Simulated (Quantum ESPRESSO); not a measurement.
A self-consistent single point of TiCo (P1, 2 atoms in the cell) with Quantum ESPRESSO.

Method: PBE, SSSP 1.1.2 efficiency (PBE) pseudopotentials (plane waves; Quantum ESPRESSO 7.5).

The change in words: atoms moved at random. Reference geometry:
```
CELL_PARAMETERS angstrom
      2.96309     0.00000     0.00000
      0.00000     2.96309     0.00000
      0.00000     0.00000     2.96309
ATOMIC_POSITIONS crystal
  Ti 0.00000 0.00000 0.00000
  Co 0.50000 0.50000 0.50000
```

Reference input (self-consistent single point, DFT, PBE, plane waves, SSSP 1.1.2 efficiency (PBE) pseudopotentials): ecutwfc = 50 Ry; ecutrho = 400 Ry; occupations = smearing; smearing = fermi-dirac; degauss = 0.0099958 Ry; potentials = {Ti: ti_pbe_v1.4.uspp.F.UPF, Co: Co_pbe_v1.2.uspp.F.UPF}; K_POINTS = automatic 9 9 9 0 0 0; conv_thr = 1e-10 Ry; mixing_beta = 0.4. This run's input differs from it in these lines:

```diff
@@ -9,4 +9,3 @@
 &SYSTEM
- ibrav = 1,
- celldm(1) = 5.59942858,
+ ibrav = 0,
  nat = 2,
@@ -27,6 +26,10 @@
 ATOMIC_POSITIONS {crystal}
-Ti    0.00000000    0.00000000    0.00000000
-Co    0.50000000    0.50000000    0.50000000
+Ti   -0.00946600   -0.00920100   -0.00469700
+Co    0.50946600    0.50920100    0.50469700
 K_POINTS {automatic}
 9 9 9  0 0 0
+CELL_PARAMETERS {angstrom}
+   2.96309000     0.00000000     0.00000000
+   0.00000000     2.96309000     0.00000000
+   0.00000000     0.00000000     2.96309000
```

Log, with long lists cut:

```
     Self-consistent Calculation

     iteration #  1     ecut=    50.00 Ry     beta= 0.40

     total energy              =    -397.61892480 Ry
     estimated scf accuracy    <      42.37393390 Ry

     iteration #  2     ecut=    50.00 Ry     beta= 0.40

     negative rho (up, down):  1.698E-04 0.000E+00

     total energy              =    -419.05407812 Ry
     estimated scf accuracy    <      41.69772038 Ry

     iteration #  3     ecut=    50.00 Ry     beta= 0.40

     negative rho (up, down):  3.185E-04 0.000E+00

     total energy              =    -418.38403314 Ry
     estimated scf accuracy    <      12.59871549 Ry

   [... 28 blocks of this kind left out ...]

     iteration # 32     ecut=    50.00 Ry     beta= 0.40

     negative rho (up, down):  9.025E-04 0.000E+00

     total energy              =    -417.79765163 Ry
     estimated scf accuracy    <          1.0E-09 Ry

     iteration # 33     ecut=    50.00 Ry     beta= 0.40

     negative rho (up, down):  9.026E-04 0.000E+00
     End of self-consistent calculation

     Number of k-points >= 100: set verbosity='high' to print the bands.

     the Fermi energy is    16.9886 ev

!    total energy              =    -417.79765163 Ry
     estimated scf accuracy    <          1.3E-11 Ry
     smearing contrib. (-TS)   =      -0.01182285 Ry
     internal energy E=F+TS    =    -417.78582878 Ry

     convergence has been achieved in  33 iterations

     negative rho (up, down):  9.026E-04 0.000E+00

     Forces acting on atoms (cartesian axes, Ry/au):

     atom    1 type  1   force =     0.01024611    0.00995952    0.00508532
     atom    2 type  2   force =    -0.01024611   -0.00995952   -0.00508532

     Total force =     0.021449     Total SCF correction =     0.000001

     negative rho (up, down):  9.026E-04 0.000E+00
          total   stress  (Ry/bohr**3)                   (kbar)     P=       19.51
   0.00012998   0.00000471   0.00000246           19.12        0.69        0.36
   0.00000471   0.00013053   0.00000240            0.69       19.20        0.35
   0.00000246   0.00000240   0.00013736            0.36        0.35       20.21

   JOB DONE.
```

The run converged in 33 iterations. Against the reference run the free energy goes up by 8.1 meV/atom, the pressure goes from 1.58 to 1.95 GPa and the largest force goes from 0.000 to 0.390 eV/Å.

The starting cell has typed, rounded lattice constants, without a prior relaxation at this level. Its lattice was rescaled by a random factor within 2.5 % of one. For this run, on top of that: atoms moved at random. Spin polarisation is off.

Cost on one core of a shared machine: roughly 4 min.
